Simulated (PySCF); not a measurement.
Highest harmonic wavenumber (cm⁻¹) of eight silicon and germanium compounds: PBE-D3(BJ) beside B3LYP-D3(BJ), computed with PySCF for isolated molecules in the bases named; differences from unrounded values. The eight are the first of their class met in an unordered collection, after screening for sound electronic states; none was chosen by its value. Each level has its own optimised geometry.

| molecule | basis | B3LYP-D3(BJ) | PBE-D3(BJ) | difference |
|---|---|---|---|---|
| C3H4ClFSi, SMILES FC=C=C([SiH3])Cl | def2-SVP | 3178 | 3098 | -80 |
| C₃H₆O₂Si, SMILES [C@@H]1(O[SiH2]C1=O)C | def2-SVP | 3134 | 3082 | -52 |
| Si(F)2(OH)(SeH) (F2H2OSeSi), SMILES O[Si](F)(F)[SeH] | def2-SVP | 3881 | 3769 | -112 |
| C₃H₆ClFSi, SMILES C/C(Cl)=C/[SiH2]F | def2-SVP | 3149 | 3093 | -57 |
| Ge(H)(Br)2(Me) (CH4Br2Ge), SMILES [CH3][GeH]([Br])[Br] | def2-SVP | 3164 | 3114 | -50 |
| C₃H₇NOSi, SMILES C[C@@H](C#N)[SiH2]O | def2-SVP | 3844 | 3722 | -122 |
| C3H9ClOSi, SMILES C[Si@@](Cl)(CC)O | def2-SVP | 3874 | 3764 | -110 |
| C₂H₉ClOSi₂, SMILES CCO[SiH2][SiH2]Cl | def2-SVP | 3128 | 3076 | -52 |

PBE-D3(BJ) lies below B3LYP-D3(BJ) in 8 and above it in 0 of the eight; the mean signed difference is -79 and the largest -122 cm⁻¹.
